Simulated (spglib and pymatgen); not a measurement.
## RbS structure problem

```cif
data_Rb4S4
_chemical_formula_sum 'Rb4 S4'
_space_group_name_H-M_alt 'Immm'
_space_group_IT_number 71
_space_group_name_Hall '-I 2 2'
_cell_length_a 4.99486
_cell_length_b 6.85520
_cell_length_c 8.71538
_cell_angle_alpha 90.000
_cell_angle_beta 90.000
_cell_angle_gamma 90.000
loop_
_atom_site_label
_atom_site_type_symbol
_atom_site_symmetry_multiplicity
_atom_site_Wyckoff_symbol
_atom_site_fract_x
_atom_site_fract_y
_atom_site_fract_z
_atom_site_occupancy
Rb1 Rb 4 j 0.50000 0.00000 0.22514 1
S1 S 4 g 0.00000 0.15439 0.00000 1
```

Q: Which lines does a powder of this crystal give with Cu Kα radiation (λ = 1.54184 Å)?

A: Simulated powder pattern, Cu Kα, λ = 1.54184 Å (kinematic, ideal powder, no thermal factors, no anomalous dispersion; the 30 strongest lines at most, above 1 %, up to 2θ = 90°):

| 2θ (°) | d (Å) | I/Imax (%) | hkl |
|---|---|---|---|
| 16.45 | 5.388 | 25 | (011) |
| 20.38 | 4.358 | 14 | (002) |
| 20.49 | 4.334 | 6.3 | (101) |
| 22.02 | 4.037 | 48 | (110) |
| 26.00 | 3.428 | 20 | (020) |
| 30.18 | 2.961 | 100 | (112) |
| 33.26 | 2.694 | 33 | (022) |
| 33.33 | 2.688 | 4.8 | (121) |
| 35.76 | 2.511 | 16 | (103) |
| 35.96 | 2.497 | 21 | (200) |
| 41.44 | 2.179 | 11 | (004) |
| 41.68 | 2.167 | 5.0 | (202) |
| 43.55 | 2.078 | 24 | (130) |
| 44.91 | 2.018 | 9.0 | (220) |
| 47.41 | 1.917 | 7.4 | (114) |
| 48.54 | 1.876 | 6.7 | (132) |
| 49.78 | 1.832 | 20 | (222) |
| 50.84 | 1.796 | 5.3 | (033) |
| 54.30 | 1.689 | 5.5 | (015) |
| 56.01 | 1.642 | 8.3 | (204) |
| 57.81 | 1.595 | 8.1 | (042) |
| 61.10 | 1.517 | 12 | (312) |
| 61.68 | 1.504 | 12 | (134) |
| 62.61 | 1.484 | 6.0 | (125) |
| 63.84 | 1.458 | 5.2 | (233) |
| 66.86 | 1.399 | 5.8 | (215) |
| 69.91 | 1.346 | 5.6 | (330) |
| 69.99 | 1.344 | 9.1 | (242) |
| 75.08 | 1.265 | 5.1 | (152) |
| 84.65 | 1.145 | 5.1 | (334) |

Coordinates from mp-558071 of the Materials Project (computed, not measured). Worked out with spglib and pymatgen to 0.01 Å.
